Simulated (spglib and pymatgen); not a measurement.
Simulated powder pattern, Co Kα, λ = 1.79026 Å (kinematic, ideal powder, no thermal factors, no anomalous dispersion; the 14 strongest lines at most, above 1 %, up to 2θ = 90°):

```tsv
2θ (°)	I/Imax (%)
30.28	85
35.11	2.6
50.50	100
60.02	40
74.20	17
82.19	18
84.82	1.4
```

Problem. Pick the candidate that matches the pattern.
A. Ga2Pt, Fm-3m (No. 225), a = b = c = 5.9358 Å, α = β = γ = 90.00°
B. GePt2, P-62m (No. 189), a = b = 6.7440 Å, c = 3.5410 Å, α = β = 90.00°, γ = 120.00°
C. GaSb, F-43m (No. 216), a = b = c = 6.1372 Å, α = β = γ = 90.00°
D. PtSe2, P-3m1 (No. 164), a = b = 3.7173 Å, c = 5.8201 Å, α = β = 90.00°, γ = 120.00°

Solution. A, Ga2Pt, Fm-3m (No. 225), a = b = c = 5.9358 Å, α = β = γ = 90.00°

Other candidates: PtSe2, DFT-relaxed, Materials Project mp-1115; GaSb, DFT-relaxed, Materials Project mp-1156; GePt2, DFT-relaxed, Materials Project mp-20061.

Coordinates from mp-22095 of the Materials Project (computed, not measured). Analysis: spglib and pymatgen, 0.01 Å.
